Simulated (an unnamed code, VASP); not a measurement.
# SrTiO3 (Tausonite): VASP beside the unnamed code

One calculation is typed for both programs; each brings its own data sets and cutoff. How far apart do they land?

Program: the unnamed code. Level of theory: plane waves, with VASP 6.6.1 beside it; band structure at HSE06. Results are calculated unless marked as measured.

## 1. Set-up

It takes space group Pm-3m (No. 221, cubic). Conventional cell: a = 3.905 Å, b = 3.905 Å, c = 3.905 Å, α = 90.00°, β = 90.00°, γ = 90.00°. Nearest to Sr lie 12 O at 2.76 Å. Nearest to Ti lie 6 O at 1.95 Å. Nearest to O lie 2 Ti at 1.95 Å and 4 Sr at 2.76 Å. Farther neighbours and most contacts between anions are not listed.

As a file:

```cif
data_structure
_symmetry_space_group_name_H-M 'Pm-3m'
_symmetry_Int_Tables_number 221
_cell_length_a 3.9053
_cell_length_b 3.9053
_cell_length_c 3.9053
_cell_angle_alpha 90.000
_cell_angle_beta 90.000
_cell_angle_gamma 90.000
_cell_volume 59.56
loop_
_atom_site_label
_atom_site_type_symbol
_atom_site_symmetry_multiplicity
_atom_site_Wyckoff_symbol
_atom_site_fract_x
_atom_site_fract_y
_atom_site_fract_z
_atom_site_occupancy
Sr1 Sr 1 b 0.50000 0.50000 0.50000 1
Ti1 Ti 1 a 0.00000 0.00000 0.00000 1
O1 O 3 d 0.50000 0.00000 0.00000 1
```

## 2. The unnamed code: band structure, HSE06

The unnamed code runs on its default PAW (the set named soft_2) files.

Levels along a path test the potential and the projectors away from the mesh points.

File input.yaml:

```yaml
crystal:
  lattice:
    - [3.90528, 0.0, 0.0]
    - [0.0, 3.90528, 0.0]
    - [0.0, 0.0, 3.90528]
  atoms:
    - { symbol: Sr, position: [0.5, 0.5, 0.5] }
    - { symbol: Ti, position: [0.0, 0.0, 0.0] }
    - { symbol: O, position: [0.5, 0.0, 0.0] }
    - { symbol: O, position: [0.0, 0.5, 0.0] }
    - { symbol: O, position: [0.0, 0.0, 0.5] }
hamiltonian:
  xc: { exchange: pbe, correlation: pbe, exx: { coeff: 0.25, omega: 0.2 } }
  pseudopotentials: { kind: paw }
kpoints:
  mp_grid: { grid: [4, 4, 4] }
  band_path:
    path:
      - [0.0, 0.0, 0.0]
      - [0.0, 0.3, 0.0]
      - [0.0, 0.5, 0.0]
      - [0.3, 0.5, 0.0]
      - [0.5, 0.5, 0.0]
      - [0.2, 0.2, 0.0]
      - [0.1, 0.1, 0.1]
      - [0.4, 0.4, 0.4]
      - [0.5, 0.5, 0.5]
      - [0.4, 0.5, 0.4]
      - [0.1, 0.5, 0.1]
      - [0.5, 0.5, 0.1]
      - [0.5, 0.5, 0.5]
    npoints: 1
scf:
  occupations: { method: gaussian, width: 0.02 }
  n_extra_bands: 8
output:
  forces: true
  stress: true
  eigenvalues: true
  write_density: true
  write_potential: true
  elf: true
  volumetric_format: npy
```

Started as:

```sh
dft run input.yaml --threads 4 --pin off --max-ram 9216MiB --backend cpu --events-out ev --progress --plain --runs-dir out
```

Numbers of over 12 decimals in the logs are rounded to 6 here.

Log:

```text
Warning: output.stress: scf.convergence.dr2_threshold = 1e-7 eV (the SCF's general default) is looser than the 5e-10 eV advised for a printed stress (1e-10 eV for each atom of the cell: 5). What an SCF threshold leaves in a stress goes as its square root, and in the free energy as the threshold itself, and one threshold admits the most on a small cell: [figures from the program's tests cut] Set scf.convergence.dr2_threshold to 5e-10 eV or tighter. The threshold is an SCF's pass mark: one that does not reach it within its budget of iterations ends unconverged, or closes short of it on a stop that the run arms, and scf.convergence.dr2_threshold's page says what that costs each kind of run
Warning: output.stress: scf.exx.energy_threshold = 1e-6 eV is looser than the 5e-8 eV advised for a stress under a hybrid functional (1e-8 eV for each atom of the cell: 5). Every SCF of the exchange loop can meet its threshold on dr2 while the loop round them stops early: no threshold on dr2 bounds what that leaves in the stress. Set scf.exx.energy_threshold to 5e-8 eV or tighter. The threshold is the loop's pass mark: a loop that does not reach it within its budget of cycles ends unconverged, and scf.exx.energy_threshold's page has the law
scf.n_extra_bands = 8 over 20 filled bands (N_el = 40.0): the run solves 28 bands
Engine: dft, aarch64-unknown-linux-gnu
Pseudopotentials: kind: paw
Pseudopotential: Sr, paw, valence charge 10, recommended cutoff 420 eV (normal), Sr.paw
Pseudopotential: Ti, paw, valence charge 12, recommended cutoff 420 eV (normal), Ti.paw
Pseudopotential: O, paw, valence charge 6, recommended cutoff 420 eV (normal), O.paw
Functional definition: unnamed
  parameter a_1 = 0.25
  parameter omega_1 = 0.2/angstrom
  exchange = pbe_x + (-a_1)*pbe_x_sr(omega_1) + a_1*exact_x_sr(omega_1)
  correlation = pbe_c
Crystal: 5 atoms, lattice volume = 59.560 Å³
Basis set: ecut = 420 eV, 1189 PW (Γ), exchange–correlation on 54×54×54 points (8 copies of the dense FFT grid, shifted against one another)
Bands: 28, of which v1, the nominal top of the filled ones, is band 20 counted from 1 (19 counted from 0)
Symmetry: 48 space group operations
Space group: Pm-3m (ITA 221), of the structure as read, at distance tolerance 3.9e-5 Å
k-points: 10 of 64
Non-local potential: Sr, projectors of the file, l = 0: 3, l = 1: 2, l = 2: 2
Non-local potential: Ti, projectors of the file, l = 0: 3, l = 1: 2, l = 2: 3, l = 3: 1
Non-local potential: O, projectors of the file, l = 0: 2, l = 1: 2, l = 2: 1
PAW form: soft (Blöchl's): semilocal exchange-correlation on the pseudo side does not see the compensation charge
PAW frozen core: Sr, regenerated for the run's functional, and the local potential with it (the file was generated under x = pbe(κ = 0.804, μ = 0.219515), c = pbe(β = 0.066725))
PAW frozen core: Ti, regenerated for the run's functional, and the local potential with it (the file was generated under x = pbe(κ = 0.804, μ = 0.219515), c = pbe(β = 0.066725))
PAW frozen core: O, regenerated for the run's functional, and the local potential with it (the file was generated under x = pbe(κ = 0.804, μ = 0.219515), c = pbe(β = 0.066725))
PAW one-centre angular grid: Sr, 110 points (default); XC on 64 Gauss nodes
PAW one-centre angular grid: Ti, 590 points (default); XC on 64 Gauss nodes
PAW one-centre angular grid: O, 110 points (default); XC on 96 Gauss nodes
Initial density: superposition of atomic densities (neutral atoms: chi_scale 0, normalization atom), corrected by the library's trained network
Initial wavefunctions: pseudopotential atomic-orbital guess
Functional: x = pbe(κ = 0.804, μ = 0.219515), c = pbe(β = 0.066725), warm-up for x = pbe(κ = 0.804, μ = 0.219515) + 0.25 (exact − pbe) at short range (hse, ω = 0.2 Å⁻¹), c = pbe(β = 0.066725)
SCF iter   1: F=—  HF=-7754.454691 eV  |F-HF|=—  |Δ(HF+E_count)|=         —  Δρ=1.67e-3  dr2=6.28e-4  ethr=1.77e-3  ⟨swp⟩=10.1  Hψ=1265  notcnv=0
preconditioner: auto → none  [insulator: Δε(μ)=1.872 eV  Ē_g=13.462 eV  σ=0.020 eV  W_gap=1.00  n_scr=18 (ndim 8)  ℏωp=26.4 eV  f_vac=0.000  D(μ)=0.00/eV (n_scr^D=0)]
iter 2 solved again at ethr=1.50e-7 eV; its pass at ethr=1.57e-6 eV (dr2=6.01e-5 eV) is discarded
SCF iter   2: F=-7754.455826 eV  HF=-7754.455694 eV  |F-HF|=1.32e-4  |Δ(HF+E_count)|=   1.00e-3  Δρ=6.80e-4  dr2=5.99e-5  ethr=1.50e-7  ⟨swp⟩=2.3  Hψ=1483  notcnv=0  defer=2
SCF 1 stopped early in 2 iterations: F = -7754.455826 eV  dr2 = 5.99e-5
  greatest PAW one-centre occupation: 0.999 electrons in one spin orbital (limit 2), on the Ti atom at site 1 (counted from 0), in its partial waves of l = 0
Initial density: handed on by an earlier stage of this run
Initial wavefunctions: those handed on with the density
Functional: x = pbe(κ = 0.804, μ = 0.219515) + 0.25 (exact − pbe) at short range (hse, ω = 0.2 Å⁻¹), c = pbe(β = 0.066725)
Exchange kernel: α = 0.2500, screened, ω = 0.2000 Å⁻¹, Wigner–Seitz truncation, v(0) = 1110.4945 eV·Å³, q-mesh 4×4×4, nearest image of the exchange supercell L = 15.62 Å, pair-density grid 20×20×20, without the augmentation charges, whose exchange is taken in its separable form by FFT convolution over the k-point mesh (sized by the pseudopotential files, 27×27×27 at the most), smooth part of the exact exchange by density-matrix convolution
Frozen-core exchange: fock
SCF iter   1: F=—  HF=-7756.348402 eV  |F-HF|=—  |Δ(HF+E_count)|=         —  Δρ=2.79e-2  dr2=6.87e-1  ethr=1.50e-6  ⟨swp⟩=7.0  Hψ=1367  notcnv=0
preconditioner: auto → none  [insulator: Δε(μ)=4.166 eV  Ē_g=16.227 eV  σ=0.020 eV  W_gap=1.00  n_scr=18 (ndim 8)  ℏωp=26.4 eV  f_vac=0.000  D(μ)=0.00/eV (n_scr^D=0)]
SCF iter   2: F=—  HF=-7756.276844 eV  |F-HF|=—  |Δ(HF+E_count)|=   7.16e-2  Δρ=2.91e-2  dr2=5.34e-1  ethr=1.50e-6  ⟨swp⟩=6.8  Hψ=1256  notcnv=0
SCF iter   3: F=—  HF=-7756.168038 eV  |F-HF|=—  |Δ(HF+E_count)|=   1.09e-1  Δρ=4.07e-3  dr2=1.27e-2  ethr=1.50e-6  ⟨swp⟩=5.7  Hψ=1153  notcnv=0
SCF iter   4: F=—  HF=-7756.191987 eV  |F-HF|=—  |Δ(HF+E_count)|=   2.39e-2  Δρ=2.53e-3  dr2=4.98e-3  ethr=1.50e-6  ⟨swp⟩=4.4  Hψ=901  notcnv=0
SCF iter   5: F=—  HF=-7756.190815 eV  |F-HF|=—  |Δ(HF+E_count)|=   1.17e-3  Δρ=7.56e-4  dr2=1.38e-4  ethr=1.50e-6  ⟨swp⟩=3.0  Hψ=740  notcnv=0
SCF iter   6: F=-7756.191064 eV  HF=-7756.191095 eV  |F-HF|=3.07e-5  |Δ(HF+E_count)|=   2.80e-4  Δρ=3.08e-4  dr2=2.77e-5  ethr=2.79e-7  ⟨swp⟩=3.1  Hψ=632  notcnv=0
SCF 2 stopped early in 6 iterations: F = -7756.191064 eV  dr2 = 2.77e-5
  greatest PAW one-centre occupation: 1.000 electrons in one spin orbital (limit 2), on the Ti atom at site 1 (counted from 0), in its partial waves of l = 0
hybrid outer 1: dexx = +2.755e-2 eV, tail = 1.35e-4 eV
Exchange kernel: α = 0.2500, screened, ω = 0.2000 Å⁻¹, Wigner–Seitz truncation, v(0) = 1110.4945 eV·Å³, q-mesh 4×4×4, nearest image of the exchange supercell L = 15.62 Å, pair-density grid 20×20×20, without the augmentation charges, whose exchange is taken in its separable form by FFT convolution over the k-point mesh (sized by the pseudopotential files, 27×27×27 at the most), smooth part of the exact exchange by density-matrix convolution
Frozen-core exchange: fock
SCF iter   1: F=—  HF=-7756.190262 eV  |F-HF|=—  |Δ(HF+E_count)|=         —  Δρ=6.00e-5  dr2=9.47e-7  ethr=1.69e-6  ⟨swp⟩=3.2  Hψ=614  notcnv=0
preconditioner: auto → none  [insulator: Δε(μ)=3.348 eV  Ē_g=15.746 eV  σ=0.020 eV  W_gap=1.00  n_scr=18 (ndim 8)  ℏωp=26.4 eV  f_vac=0.001  D(μ)=0.00/eV (n_scr^D=0)]
SCF iter   2: F=—  HF=-7756.190265 eV  |F-HF|=—  |Δ(HF+E_count)|=   2.87e-6  Δρ=4.61e-5  dr2=6.02e-7  ethr=1.63e-9  ⟨swp⟩=4.2  Hψ=829  notcnv=0
SCF iter   3: F=—  HF=-7756.190265 eV  |F-HF|=—  |Δ(HF+E_count)|=   8.40e-8  Δρ=1.56e-5  dr2=5.01e-8  ethr=1.44e-9  ⟨swp⟩=2.0  Hψ=482  notcnv=0
SCF iter   4: F=-7756.190265 eV  HF=-7756.190265 eV  |F-HF|=4.51e-9  |Δ(HF+E_count)|=   7.98e-9  Δρ=2.83e-6  dr2=1.03e-8  ethr=1.12e-10  ⟨swp⟩=3.7  Hψ=668  notcnv=0
SCF 3 converged in 4 iterations: F = -7756.190265 eV  dr2 = 1.03e-8
  Residual-converged pass: ⟨swp⟩=3.4  Hψ=600  notcnv=0  max |occ|·‖R‖ = 2.4e-6 eV (tolerance 2.4e-6 eV)  dr2=1.04e-8  dr2_onsite=1.99e-10  max |Δocc| = 0.0e0
hybrid outer 2: dexx = +2.118e-6 eV, tail = 5.36e-8 eV, Δε = 7.22e-3 eV (about 1.74e-4 eV left of the loop's levels)
NSCF: frozen V_eff on 13 k-points
hybrid SCF converged: 2 outer / 10 inner (+2 warm-up), last move |dexx| = 2.12e-6 eV, tail = 5.36e-8 eV
Stability not checked: this state was not tested for a lower state beside it, because the functional holds exact exchange (a hybrid, or Hartree-Fock), whose exchange loop this test does not read (fock_operator; see scf.lower_state_search)
Free energy (F): -7756.190265 eV
Frozen-core exchange: fock
Harris-Foulkes:  -7756.190265 eV  (|F-HF|=4.51e-9)
Internal energy: -7756.190265 eV  (E = F + TS)
E sigma→0 (E₀):  -7756.190265 eV
Fermi energy:    10.631169 eV
--- Per-component energies (eV) ---
  E_band       = -292.095412
  E_kinetic    = 1050.350766
  E_local      = -2371.602835  (includes V_loc(G=0)·N_el)
  E_nonlocal   = 340.796484
  E_hartree    = 827.407973
  E_xc         = -397.824065
  E_vxc        = -455.800953  (∫ρ·V_xc dr)
  E_exx        = -122.386879  (= α·E_x^exact, valence–valence)
  E_paw        = -4191.220221  (= ΣΔE_a)
  E_vpaw       = -265.889096  (= ΣTr[D̂ρ^β])
  E_aug_tail   = 0.007512  (compensation charges beyond the density's cutoff)
  E_ewald      = -2891.094941
  E_core_change = -0.624057  (= ΣΔE_core)
  E_smearing   = -0.000000  (= −TS)
  E_closure    = -0.000003  (closes the sum)
  Σ components = -7756.190265   (vs F -7756.190265, Δ=0.00e0)
--- Forces (eV/Å), atoms counted from 1 ---
  atom   1  Sr     0.00000000     0.00000000    -0.00000000
  atom   2  Ti    -0.00000000    -0.00000000     0.00000000
  atom   3  O      0.00000000    -0.00000000    -0.00000000
  atom   4  O      0.00000000    -0.00000000     0.00000000
  atom   5  O      0.00000000    -0.00000000    -0.00000000
  max |Σ_I F_I| component: 1.59e-29 eV/Å
--- Stress (GPa, compression-positive) ---
       -1.537711       0.000000      -0.000000
        0.000000      -1.537711      -0.000000
        0.000000       0.000000      -1.537711
  P = ⅓ Tr σ = -1.5377 GPa (-15.377 kbar)
--- Band table (eV; the first three rows and the last of 10) ---
  k-point 0: bands = [... 16 lower, 7.6913, 8.5814, 8.5814, 8.5814, 12.3051, 12.3051, 12.3051, 14.7312, ... 4 higher]
  k-point 1: bands = [... 16 lower, 7.1790, 7.2601, 8.3191, 8.3191, 12.3950, 13.4327, 13.4327, 14.7426, ... 4 higher]
  k-point 2: bands = [... 16 lower, 6.4551, 6.8835, 8.1633, 8.1633, 12.4897, 14.4236, 14.4236, 14.7498, ... 4 higher]
  k-point 9: bands = [... 16 lower, 4.9313, 8.9574, 8.9574, 8.9574, 15.2434, 15.2434, 15.2434, 17.6637, ... 4 higher]
```

Run time: 26 s. Hardware: 4 threads of Arm Neoverse V2, shared host; peak memory 0.94 GiB.

The column dr2 measures how far the density is from self-consistency, as an energy; F and HF (Harris–Foulkes) agree once it is small.

[end of part 1 of 2]

[Lines on the potential files, build, host, timing and source positions are cut from VASP's logs without a mark.]

[Logs are printed without paths, hosts, clocks, repeated set-up lines and the standing remarks that a program may print on its own settings, such as how far it seeks lower states.]

[Hosts, paths, dates, database ids (printed as entryN), source tags and the programs' standing remarks are cut or masked in the printed files.]
